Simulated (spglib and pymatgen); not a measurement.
Space group I4/mcm (No. 140); a = 6.0384 Å, b = 6.0384 Å, c = 8.7237 Å, α = 90.00°, β = 90.00°, γ = 90.00°

| atom | site | symmetry | x | y | z |
|---|---|---|---|---|---|
| Ba | 4b | -42m | 0.0000 | 0.5000 | 0.2500 |
| Pb | 4c | 4/m.. | 0.0000 | 0.0000 | 0.0000 |
| O | 8h | m.2m | 0.2964 | 0.2036 | 0.0000 |
| O | 4a | 422 | 0.0000 | 0.0000 | 0.2500 |

Task: List the strongest reflections for Co Kα radiation (λ = 1.79026 Å).

Result: Simulated powder pattern, Co Kα, λ = 1.79026 Å (kinematic, ideal powder, no thermal factors, no anomalous dispersion; the 30 strongest lines at most, above 1 %, up to 2θ = 90°):

```json
[
 {"2θ (°)": "23.68", "I/Imax (%)": "4.8", "hkl": "(002)"},
 {"2θ (°)": "24.20", "I/Imax (%)": "8.6", "hkl": "(110)"},
 {"2θ (°)": "34.12", "I/Imax (%)": "100", "hkl": "(112)"},
 {"2θ (°)": "34.49", "I/Imax (%)": "51", "hkl": "(200)"},
 {"2θ (°)": "48.46", "I/Imax (%)": "14", "hkl": "(004)"},
 {"2θ (°)": "49.58", "I/Imax (%)": "25", "hkl": "(220)"},
 {"2θ (°)": "54.89", "I/Imax (%)": "2.1", "hkl": "(114)"},
 {"2θ (°)": "55.65", "I/Imax (%)": "1.8", "hkl": "(222)"},
 {"2θ (°)": "55.91", "I/Imax (%)": "2.4", "hkl": "(310)"},
 {"2θ (°)": "60.84", "I/Imax (%)": "22", "hkl": "(204)"},
 {"2θ (°)": "61.56", "I/Imax (%)": "42", "hkl": "(312)"},
 {"2θ (°)": "71.85", "I/Imax (%)": "17", "hkl": "(224)"},
 {"2θ (°)": "72.73", "I/Imax (%)": "7.9", "hkl": "(400)"},
 {"2θ (°)": "77.08", "I/Imax (%)": "2.0", "hkl": "(314)"},
 {"2θ (°)": "81.14", "I/Imax (%)": "9.8", "hkl": "(116)"},
 {"2θ (°)": "82.84", "I/Imax (%)": "8.6", "hkl": "(332)"},
 {"2θ (°)": "83.05", "I/Imax (%)": "10", "hkl": "(420)"}
]
```

Coordinates from mp-20991 of the Materials Project (computed, not measured). Analysis: spglib and pymatgen, 0.01 Å.
